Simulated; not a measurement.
H$_{2}$FSb (SMILES [F][SbH2]), singlet, at a GFN2-xTB geometry (core potentials on Sb); B3LYP/def2-SVP.

Input for the program:
Input for the program:
```yaml
crystal:
  periodic: [false, false, false]
  atoms:
    - {symbol: Sb, position_ang: [-0.12818096, -0.17870086, 0.19565451]}
    - {symbol: H, position_ang: [0.43696655, -1.37782502, -0.85830501]}
    - {symbol: H, position_ang: [-1.46400797, 0.02110931, -0.82599279]}
    - {symbol: F, position_ang: [0.84047450, 1.16338442, -0.92156468]}
basis:
  gaussian:
    orbitals: def2-SVP
hamiltonian:
  xc: b3lyp
```

### Question
Predict the main parts of the log of this run.

### Answer

```
Functional definition: B3LYP
562 factors; integrals over basis functions are off by at most 4.6e-4 eV
mean field evaluation 1: about -9284.3150 eV, gradient 3.7e1 eV
mean field evaluation 2: about -9271.4851 eV, gradient 9.3e1 eV
mean field evaluation 4: about -9286.7231 eV, gradient 2.2e0 eV
mean field evaluation 8: about -9286.7754 eV, gradient 9.4e-2 eV
mean field evaluation 16: about -9286.7754 eV, gradient 6.5e-5 eV
mean field -9286.77539161 eV, -341.2827008391 hartree, gradient 6.5e-5 eV, S^2 0.000000; 0 other end points of the search recorded, 0 dependent functions left out
reference -9286.77557713 eV, -341.2827076569 hartree; 17, 17 occupied and 33, 33 virtual orbitals, 562 factors
Total energy: -9286.77557713 eV, -341.2827076569 hartree
```
